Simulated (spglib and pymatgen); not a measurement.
Pr6Fe13Sn in I4/mcm

Space group I4/mcm (No. 140); a = 8.076 Å, b = 8.076 Å, c = 23.742 Å, α = 90.00°, β = 90.00°, γ = 90.00°

| atom | site | symmetry | x | y | z |
|---|---|---|---|---|---|
| Pr | 8f | 4.. | 0.0000 | 0.0000 | 0.1044 |
| Pr | 16l | ..m | 0.3365 | 0.1635 | 0.1850 |
| Fe | 4d | m.mm | 0.0000 | 0.5000 | 0.0000 |
| Fe | 16k | m.. | 0.0667 | 0.2102 | 0.0000 |
| Fe | 16l | ..m | 0.3214 | 0.1786 | 0.0578 |
| Fe | 16l | ..m | 0.1126 | 0.3874 | 0.0923 |
| Sn | 4a | 422 | 0.0000 | 0.0000 | 0.2500 |

Task: How many optical modes are there at Γ, of which symmetry, and which show in IR and Raman spectra?

Result: Point group 4/mmm, 40 atoms in the primitive cell, 120 modes. Γ = 9A1g + 7A2g + 5B1g + 8B2g + 14Eg + 5A1u + 10A2u + 8B1u + 4B2u + 18Eu. Acoustic: A2u + Eu. IR active: 9A2u + 17Eu. Raman active: 9A1g + 5B1g + 8B2g + 14Eg. Silent: 7A2g + 5A1u + 8B1u + 4B2u. (Labels as in phonopy's character tables, standard setting.)

Coordinates from mp-1197173 of the Materials Project (computed, not measured). Analysis: spglib and pymatgen, 0.01 Å.
